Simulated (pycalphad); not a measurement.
## Effect of Al content in Mg-Al-Cu-Fe

CALPHAD calculation (pycalphad, COST 507 light-alloy database (1999)), 1 atm. No gas phase is included, though pure Mg would boil below 1648 K. The database dates from 1999; later assessments differ in places, in temperatures and in the compounds included. Not assessed as a whole: an extrapolation from subsystems, which can miss ternary compounds. Amounts are mole fractions of atoms.

```csv
alloy,liquidus (K),first solid,solidus (K),phases at 530 K
Mg-1.482Al-2.955Cu-1.074Fe (wt.%),1629,bcc,788,"hcp 0.96, LAVES_C15 0.03, AL2FE 0.01, ordered bcc (B2) under 0.01"
Mg-1.978Al-2.953Cu-1.074Fe (wt.%),1638,bcc,797,"hcp 0.96, LAVES_C15 0.03, AL5FE2 0.01, AL2FE under 0.01"
Mg-2.97Al-2.95Cu-1.073Fe (wt.%),…,bcc,…,…
Mg-7.866Al-2.936Cu-1.068Fe (wt.%),1640,bcc,759,"hcp 0.92, QPHASE 0.06, AL13FE4 0.02"
```

Question: Complete the blanks.

Answer: 
- Mg-2.97Al-2.95Cu-1.073Fe (wt.%), liquidus (K): 1648
- Mg-2.97Al-2.95Cu-1.073Fe (wt.%), solidus (K): 801
- Mg-2.97Al-2.95Cu-1.073Fe (wt.%), phases at 530 K: hcp 0.95, LAVES_C36 0.03, AL13FE4 0.02, AL5FE2 under 0.01

Database names, with the compositions (at.%) that they take in these runs: LAVES_C15: Cu 38-45 Mg 33 Al 22-28; AL2FE: Al 67 Fe 33; AL5FE2: Al 71 Fe 29; LAVES_C36: Cu 30-38 Al 29-37 Mg 33; AL13FE4: Al 75 Fe 24; QPHASE: Al 44 Mg 37 Cu 19.
